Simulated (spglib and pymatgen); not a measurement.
**Ca20(CdGa3)3 structure problem**

The cell below is in an arbitrary setting: basis, origin, orientation and order of atoms are not standard.

```
Ca20(CdGa3)3
1.0
    0.00000     8.04232    14.91733
   -8.04232    -8.04232     0.00000
    8.04232    -8.04232   -14.91733
Ca Cd Ga
20 3 9
Direct
  0.66900   0.31438   0.16145
  0.32510   0.47478   0.31425
  0.09190   0.02658   0.86605
  0.01780   0.81428   0.51025
  0.75510   0.17618   0.52925
  0.11200   0.03588   0.38285
  0.88090   0.49588   0.51735
  0.02590   0.81158   0.01505
  0.76320   0.18698   0.03405
  0.66190   0.96118   0.65105
  0.46100   0.53598   0.73185
  0.89490   0.50288   0.02435
  0.32000   0.46548   0.81245
  0.11220   0.68708   0.38305
  0.90010   0.00548   0.02695
  0.66880   0.96538   0.16125
  0.11910   0.68978   0.89325
  0.88610   0.99848   0.51995
  0.45590   0.54018   0.23005
  0.68910   0.32518   0.67825
  0.39050   0.75068   0.77215
  0.39050   0.25068   0.77215
  0.39050   0.25068   0.27215
  0.39440   0.61398   0.52475
  0.61580   0.11268   0.74615
  0.61060   0.11138   0.24355
  0.17040   0.89128   0.30075
  0.16520   0.88738   0.79815
  0.39050   0.75068   0.27215
  0.39180   0.38998   0.52215
  0.38920   0.38868   0.02215
  0.38660   0.61008   0.01955
```

Problem. What is the symmetry of this crystal? Give space group, standard cell and sites.

Solution. Tetragonal, point group 422, Pearson symbol tP32; the primitive cell holds 32 atoms. Sites, in one of the equivalent choices of origin:

Space group P422 (No. 89); a = b = 8.042 Å, c = 14.917 Å, α = β = γ = 90.00°

```
atom  site  symmetry       x       y       z
----  ----  --------  ------  ------  ------
Ca      8p         1  0.1684  0.3180  0.1075
Ca      8p         1  0.1745  0.3256  0.3892
Ca      2h       4..  0.5000  0.5000  0.2452
Ca      2g       4..  0.0000  0.0000  0.2478
Cd      1d       422  0.5000  0.5000  0.5000
Cd      1c       422  0.5000  0.5000  0.0000
Cd      1b       422  0.0000  0.0000  0.5000
Ga      8p         1  0.3893  0.1120  0.2487
Ga      1a       422  0.0000  0.0000  0.0000
```

Structure: Materials Project mp-1227579, relaxed with DFT. Analysis: spglib and pymatgen, 0.01 Å.
